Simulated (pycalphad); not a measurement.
**Effect of Cu content in Al-Li-Cu**

Computed with pycalphad from the COST 507 light-alloy database (1999), at 1 atm. The data set is of 1999 and partly superseded. Amounts are mole fractions of atoms.

One of these alloys has its liquidus at 877 K, its solidus at 806 K, and holds fcc 0.72, ALCULI_TB 0.22, ALCULI_T1 0.06 at 580 K. Which?
A. Al-4.16Li-2.9Cu (at.%)
B. Al-4.16Li-5.8Cu (at.%)
C. Al-4.16Li-23.2Cu (at.%)
D. Al-4.16Li-8.7Cu (at.%)

D, Al-4.16Li-8.7Cu (at.%). The others: Al-4.16Li-2.9Cu (at.%), liquidus 915, solidus 806; Al-4.16Li-5.8Cu (at.%), liquidus 897, solidus 807; Al-4.16Li-23.2Cu (at.%), liquidus 837, solidus 806

Database names, with the compositions (at.%) that they take in these runs: ALCULI_TB: Al 60 Cu 32 Li 8; ALCULI_T1: Al 50 Li 25 Cu 25.
